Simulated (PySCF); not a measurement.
Gas-phase reaction: HPO₂ + NH₂OH ⇌ HPO₃ + NH + 2 H

Energies from PySCF (xtb for GFN2), thermal terms from the rigid-rotor harmonic-oscillator model, ideal gas at 1 bar. † marks an energy on the PBE0/def2-TZVP geometry and frequencies; other levels use their own. MP2 freezes the core. Open shells (unrestricted): NH (multiplicity 3), H (multiplicity 2); the rest are closed-shell singlets. GFN2 has no spin-polarisation term. B3LYP is the form with VWN-RPA correlation. HPO₂, HPO₃: computed as isolated molecules; such fragments, hydroxides, amides, oligomers or adducts are transient or little studied in the gas. MP2 isn't extrapolated to the basis-set limit.

```
level               ΔH°(298 K), kJ
------------------  --------------
B3LYP/def2-TZVP†               595
GFN2-xTB                       ___
MP2/def2-SVP†                  ___
PBE0/def2-QZVP†                581
PBE0/def2-SVP†                 ___
r2SCAN/def2-TZVP†              556
ωB97M-V/def2-TZVP†             ___
ωB97X-V/def2-TZVP†             593
```

**Question.** Fill in the missing entries.

**Answer.** 
- GFN2-xTB, ΔH°(298 K), kJ: 944
- MP2/def2-SVP†, ΔH°(298 K), kJ: 570
- PBE0/def2-SVP†, ΔH°(298 K), kJ: 618
- ωB97M-V/def2-TZVP†, ΔH°(298 K), kJ: 601
